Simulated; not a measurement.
# SiO2 (Ima2): the dielectric response by several routes

Wanted: ε∞ of SiO2 (Ima2) from perturbation theory, a sum over states and the RPA step of G0W0, with cost.

Main program and level: unnamed code; linear response on LDA, plane waves, PAW.

Report form: the programs' logs are mostly left out.

## 1. Set-up

Symmetry: Ima2, No. 46, orthorhombic system. The conventional cell has a = 10.217 Å, b = 7.958 Å, c = 4.957 Å, α = 90.00°, β = 90.00°, γ = 90.00°. Nearest to Si lie 4 O at 1.61 to 1.62 Å. Nearest to O lie 2 Si at 1.62 Å. O has 2 Si at 1.62 Å nearest. Nearest to O lie 2 Si at 1.61 Å. Farther neighbours and most contacts between anions are not listed.

Coordinates:

```cif
data_structure
_symmetry_space_group_name_H-M 'P 1'
_symmetry_Int_Tables_number 1
_cell_length_a 6.9333
_cell_length_b 6.9333
_cell_length_c 6.9333
_cell_angle_alpha 85.080
_cell_angle_beta 109.956
_cell_angle_gamma 138.114
_cell_volume 201.50
loop_
_atom_site_label
_atom_site_type_symbol
_atom_site_fract_x
_atom_site_fract_y
_atom_site_fract_z
_atom_site_occupancy
Si1 Si 0.85660 0.60183 0.45843 1
Si2 Si 0.14340 0.39817 0.54157 1
Si3 Si 0.85660 0.89817 0.75477 1
Si4 Si 0.14340 0.10183 0.24523 1
O5 O 0.87536 0.76410 0.26992 1
O6 O 0.49418 0.60544 0.73008 1
O7 O 0.87536 0.10544 0.61126 1
O8 O 0.49418 0.26410 0.38874 1
O9 O 0.96610 0.79157 0.67453 1
O10 O 0.11704 0.29157 0.32547 1
O11 O 0.09431 0.59431 0.50000 1
O12 O 0.09431 0.09431 0.00000 1
```

The cell and positions come from the Crystallography Open Database and are kept as given unless a step says otherwise.

## 2. Response to a homogeneous field

The response to a uniform field gives ε∞, a yardstick for the screening that GW builds on its mesh.

This step: dielectric response by perturbation theory, LDA, plane waves, PAW; PAW set soft_1.

File input.yaml:

```yaml
crystal:
  lattice:
    - [-5.1085, 3.97895, 2.47825]
    - [5.1085, -3.97895, 2.47825]
    - [5.1085, 3.97895, -2.47825]
  atoms:
    - { symbol: Si, position: [0.8566, 0.60183, 0.45843] }
    - { symbol: Si, position: [0.1434, 0.39817, 0.54157] }
    - { symbol: Si, position: [0.8566, 0.89817, 0.75477] }
    - { symbol: Si, position: [0.1434, 0.10183, 0.24523] }
    - { symbol: O, position: [0.87536, 0.7641, 0.26992] }
    - { symbol: O, position: [0.49418, 0.60544, 0.73008] }
    - { symbol: O, position: [0.87536, 0.10544, 0.61126] }
    - { symbol: O, position: [0.49418, 0.2641, 0.38874] }
    - { symbol: O, position: [0.9661, 0.79157, 0.67453] }
    - { symbol: O, position: [0.11704, 0.29157, 0.32547] }
    - { symbol: O, position: [0.09431, 0.59431, 0.5] }
    - { symbol: O, position: [0.09431, 0.09431, 0.0] }
kpoints:
  mp_grid: { grid: [6, 6, 6] }
hamiltonian:
  xc: lda
  pseudopotentials: { kind: paw, paw: { folder: soft_1 }, xc_functional: pbe }
scf:
  occupations: { method: fixed }
dielectric: {}
```

Started as:

```sh
$ dft run input.yaml --threads 3 --pin off --max-ram 92160MiB --backend cuda --events-out ev --progress --plain --runs-dir out --devices 1 --max-vram 13GiB
```

Run time: 63 s. Hardware: 1 × NVIDIA H100 80GB HBM3 (shared by 6 runs) with 3 threads of AMD EPYC 7R13 (Zen 3), shared host; peak memory 3.5 GiB; 2.3 min of CPU time.

One over ε∞ averages 0.48, above the quarter of exact exchange in PBE0, which should therefore fall short.

High-frequency dielectric tensor:

```
2.09 0.00 0.00
0.00 2.03 0.00
0.00 0.00 2.13
```

Born effective charge (e), principal values of the symmetric part by kind of site:

```
atom  atoms with these values    low  middle   high   mean
 Si1                        4   2.63    3.30   3.69   3.21
  O5                        4  -2.69   -1.10  -0.96  -1.59
  O9                        2  -2.67   -1.07  -1.02  -1.58
 O11                        2  -3.14   -1.04  -0.78  -1.65
```

In full for O5:

```
-1.05 -0.08  0.00
-0.08 -1.46  0.71
-0.01  0.76 -2.25
```

## 3. Independent-particle spectrum

The independent-particle spectrum shows where the oscillator strength lies, before excitons and local fields.

This step: independent-particle optics on LDA, plane waves, PAW; PAW set soft_1.

Changes to input.yaml since step 2:

```diff
@@ -25,2 +25,4 @@
   occupations: { method: fixed }
-dielectric: {}
+  n_extra_bands: 138
+output:
+  optics: { e_range: [0, 25], de: 0.1, sigma: 0.2 }
```

Run time: 1.7 min. Hardware: 1 × NVIDIA H100 80GB HBM3 (shared by 6 runs) with 3 threads; peak memory 3.7 GiB.

This step gave:

- ε∞ without local fields (xx, yy, zz): 2.232, 2.228, 2.252
- electrons in the f-sum (xx, yy, zz): 46.00, 46.14, 46.20
- bands in the explicit sum (the static value is completed to all bands): 170

The sum gives ε∞ = 2.23 and 2.25 without local fields.

The ε₂ has structure finer than the step of the table below, so its rows give means over 1 eV, whole bins alone (the curve runs from 0 to 25 eV). Peaks (eV: height): xx 9.5: 3.38, 11.6: 2.02, 14.3: 2.70; yy 9.8: 2.58, 13.9: 2.36, 16.3: 1.88; zz 10.4: 2.70, 11.5: 2.59, 14.6: 2.19, 17.0: 2.24.

Independent particles, no local fields, Gaussian width 0.2 eV. ε₂ against photon energy; means over each step:

```
photon energy (eV)      xx       yy      zz
                 5       0        0       0
                 6  7.7e-4  0.00661  9.9e-4
                 7  0.0712   0.0692   0.104
                 8   0.700    0.691   0.783
                 9    1.92     1.66    1.61
                10    2.41     2.34    2.49
                11    1.73     1.96    2.42
                12    1.79     1.98    1.99
                13    1.60     1.87    1.58
                14    2.29     2.20    1.90
                15    2.30     1.73    1.82
                16    1.58     1.68    1.73
                17    1.42     1.75    1.98
                18    1.41     1.35    1.51
                19    1.13     1.02   0.976
                20   0.854    0.903   0.803
                21   0.748    0.747   0.686
                22   0.649    0.617   0.563
                23   0.497    0.538   0.495
                24   0.425    0.427   0.433
```

Independent particles, no local fields, Gaussian width 0.2 eV. The loss function by photon energy; read off at these points:

```
photon energy (eV)       xx       yy       zz
              5.50        0   1.5e-6        0
              6.00   4.3e-5   9.3e-4   6.1e-5
              6.50   4.0e-4  0.00190   5.1e-4
              7.00  0.00547  0.00411  0.00329
              7.50   0.0213   0.0239   0.0350
              8.00   0.0537   0.0558   0.0603
              8.50   0.0733   0.0735   0.0797
              9.00   0.0833   0.0968   0.0967
              9.50    0.169    0.151    0.139
             10.00    0.301    0.226    0.184
             10.50    0.273    0.263    0.227
             11.00    0.235    0.226    0.257
             11.50    0.258    0.273    0.291
             12.00    0.317    0.286    0.365
             12.50    0.296    0.317    0.403
             13.00    0.288    0.313    0.329
             13.50    0.245    0.296    0.306
             14.00    0.256    0.337    0.355
             14.50    0.325    0.406    0.342
             15.00    0.398    0.503    0.480
             15.50    0.498    0.499    0.415
             16.00    0.647    0.427    0.469
             16.50    0.577    0.481    0.434
             17.00    0.623    0.521    0.420
             17.50    0.625    0.574    0.595
             18.00    0.628    0.781    0.619
             18.50    0.748    0.853    0.809
             19.00    0.838    0.934     1.08
             19.50     1.00    0.957     1.16
             20.00     1.05    0.998     1.06
             20.50     1.04     1.01     1.16
             21.00     1.16     1.26     1.32
             21.30     1.14     1.22     1.37
             21.50     1.11     1.17     1.32
             22.00     1.25     1.30     1.30
             22.40     1.38     1.18     1.24
             22.50     1.36     1.20     1.23
             23.00     1.26     1.24     1.25
             23.50     1.24     1.32     1.20
             24.00     1.10     1.19     1.12
             24.50     1.08     1.15     1.17
             25.00     1.01     1.03     1.09
```

Independent particles, no local fields, Gaussian width 0.2 eV. The ε₁ by photon energy:

```
photon energy (eV)     xx      yy       zz
               0.0   2.21    2.21     2.23
               0.5   2.21    2.21     2.23
               1.0   2.22    2.22     2.24
               1.5   2.23    2.23     2.25
               2.0   2.24    2.24     2.27
               2.5   2.26    2.26     2.29
               3.0   2.29    2.29     2.31
               3.5   2.32    2.32     2.35
               4.0   2.36    2.36     2.39
               4.5   2.41    2.41     2.44
               5.0   2.48    2.47     2.51
               5.5   2.56    2.55     2.59
               6.0   2.67    2.66     2.70
               6.5   2.82    2.80     2.87
               7.0   3.07    3.03     3.15
               7.5   3.44    3.43     3.49
               8.0   3.59    3.50     3.52
               8.5   3.63    3.55     3.50
               9.0   4.05    3.76     3.77
               9.5   2.93    3.15     3.29
              10.0   1.52    2.20     2.71
              10.5   1.83    1.90     2.15
              11.0   2.08    2.20     1.93
              11.5   1.94    1.82     1.48
              12.0   1.56    1.74     1.21
              12.5   1.68    1.53     1.21
              13.0   1.73    1.57     1.51
              13.5   2.03    1.67     1.63
              14.0   1.93    1.21     1.34
              14.5   1.12   0.827     1.27
              15.0  0.638   0.724    0.776
              15.5  0.429   0.881     1.10
              16.0  0.338    1.05    0.796
              16.5  0.624   0.694     1.02
              17.0  0.536   0.564    0.560
              17.5  0.561   0.294    0.132
              18.0  0.436  0.0902    0.175
              18.5  0.245   0.240  -0.0687
              19.0  0.272   0.303   0.0585
              19.5  0.155   0.288    0.156
              20.0  0.302   0.291    0.301
              20.5  0.317   0.316    0.267
              21.0  0.323   0.235    0.225
              21.5  0.367   0.348    0.320
              22.0  0.302   0.329    0.335
              22.5  0.327   0.375    0.388
              23.0  0.382   0.386    0.388
              23.5  0.402   0.365    0.417
              24.0  0.455   0.421    0.445
              24.5  0.460   0.434    0.426
              25.0  0.481   0.463    0.446
```

## 4. RPA screening from the G0W0 run

G0W0 replaces the xc potential by the self-energy, built once from these orbitals. Only a window of levels is corrected, while the sums run over the empty bands that the input names. This step takes PAW set soft_1 files.

This step: G0W0 on LDA, plane waves, PAW; PAW set soft_1.

Changes to input.yaml since step 3:

```diff
@@ -19,3 +19,3 @@
 kpoints:
-  mp_grid: { grid: [6, 6, 6] }
+  mp_grid: { grid: [4, 4, 4] }
 hamiltonian:
@@ -25,4 +25,7 @@
   occupations: { method: fixed }
-  n_extra_bands: 138
-output:
-  optics: { e_range: [0, 25], de: 0.1, sigma: 0.2 }
+gw:
+  n_empty_bands: 1014
+  ecut_chi: 170.0
+  qp_bands: [v4, c4]
+  qp_kpoints: band_edges
+  screening: { model: contour_deformation }
```

The job ended after 4.2 min (1 × NVIDIA H100 80GB HBM3 (shared by 6 runs) with 3 threads; peak memory 5.3 GiB).

This step gave:

```yaml
bands_summed: 1046
rpa_eps_infinity_on_this_mesh_eigenvalues: 1.965, 2.025, 2.060
plane_waves_in_the_screening_matrix: 1007
g0w0_gap_on_the_mesh: 8.927 eV
k_of_the_valence_top: 0, -0.5, -0.5
k_of_the_conduction_bottom: 0, 0, 0
starting_gap_on_the_mesh: 5.628 eV
least_direct_g0w0_gap_on_the_computed_points: 9.248 eV
```

The gap on the mesh goes from 5.63 eV to 8.93 eV, a correction of +3.30 eV. Between the two edge states, bare exchange in place of the xc potential would open the gap by 10.20 eV, and correlation takes back 6.90 eV.

Mean over the mesh in bins of 0.25 1/Å. The static inverse dielectric function, diagonal by length of q+G:

```
length of q+G (Å⁻¹)  static inverse dielectric function, diagonal
               0.32                                         0.512
               0.52                                         0.537
               0.76                                         0.573
               1.25                                         0.664
               1.51                                         0.707
               1.75                                         0.745
               2.01                                         0.780
               2.51                                         0.835
               2.75                                         0.857
               3.00                                         0.877
               3.25                                         0.894
               3.75                                         0.919
               4.00                                         0.929
               4.25                                         0.938
               4.50                                         0.946
               5.01                                         0.959
               5.25                                         0.965
               5.50                                         0.970
               5.75                                         0.974
               6.25                                         0.982
               6.50                                         0.985
               6.65                                         0.987
```

## 5. The values together

Times are wall times on 1 × NVIDIA H100 80GB HBM3 (shared by 6 runs) with 3 threads of AMD EPYC 7R13 (Zen 3), shared host, good to a factor of about two.

```
                                          method   mesh  ε∞, low  middle  high  mean     time
perturbation theory (local fields and xc kernel)  6×6×6     2.03    2.09  2.13  2.08     63 s
               sum over states (no local fields)  6×6×6     2.23    2.23  2.25  2.24  1.7 min
           RPA with local fields, on the GW mesh  4×4×4     1.96    2.02  2.06  2.02  4.2 min
```

## 6. Outcome

* perturbation theory (local fields and xc kernel): 2.03, 2.09, 2.13
* sum over states (no local fields): 2.23, 2.23, 2.25
* RPA with local fields, on the GW mesh: 1.96, 2.02, 2.06

Mean Born effective charge: Si1 3.21, O5 -1.59, O9 -1.58, O11 -1.65 e. Distinct peaks of the ε₂ (xx) stand at 9.5, 11.6 and 14.3 eV; the one at 9.5 eV is strongest. The loss function (xx) has its highest peak at 22.4 eV. The sum without local fields gives 2.24 in the mean against 2.08 by perturbation theory; local fields lower ε∞ and the xc kernel gives part of it back, though the sum also carries the error of its own mesh. The RPA values on the 4×4×4 mesh average 0.97 times those of perturbation theory (means 2.02 and 2.08). Without the xc kernel RPA should lie a little lower, as the mean does. LDA usually puts the gap too low, which tends to raise ε∞. Ions are clamped, so the lattice part of the static constant is not in these numbers.

[Paths, hosts, dates, memory and timing lines, banners, echoed tables and standing remarks are left out of the program output.]

[Logs are printed without paths, hosts, clocks, repeated set-up lines and the standing remarks that a program may print on its own settings, such as how far it seeks lower states.]

[Runs of the session that timed out or met a known fault of the program may be left out.]

[Cells called generated may have been cut or substituted from an entry of the Crystallography Open Database or the Materials Project.]

[Hosts, paths, dates, database ids (printed as entryN), source tags and the programs' standing remarks are cut or masked in the printed files.]
